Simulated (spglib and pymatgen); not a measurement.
Simulated powder pattern, Co Kα, λ = 1.79026 Å (kinematic, ideal powder, no thermal factors, no anomalous dispersion; the 14 strongest lines at most, above 1 %, up to 2θ = 90°):

```
2θ (°)  I/Imax (%)
------  ----------
15.33           74
26.71           33
30.94           11
34.70          100
38.13           16
41.32           77
47.17           22
55.03           17
57.48           42
66.72           25
68.92           33
71.09           23
79.52           18
83.64           14
```

Which structure gives this pattern?
A) SrIrO3, Pnma (No. 62), a = 5.6889 Å, b = 7.9436 Å, c = 5.6417 Å, α = β = γ = 90.00°
B) CaIrO3, Pnma (No. 62), a = 5.6450 Å, b = 7.6463 Å, c = 5.2983 Å, α = β = γ = 90.00°
C) Y2Ir2O7, Fd-3m, origin choice 1 (No. 227), a = b = c = 10.1857 Å, α = β = γ = 90.00°
D) Ba2(IrO3)3, I23 (No. 197), a = b = c = 9.4921 Å, α = β = γ = 90.00°

D, Ba2(IrO3)3, I23 (No. 197), a = b = c = 9.4921 Å, α = β = γ = 90.00°

Other candidates: Y2Ir2O7, DFT-relaxed, Materials Project mp-1191749; SrIrO3, DFT-relaxed, Materials Project mp-1105160; CaIrO3, DFT-relaxed, Materials Project mp-555735.

Structure: Materials Project mp-510508, relaxed with DFT. (spglib and pymatgen; tolerance 0.01 Å.)
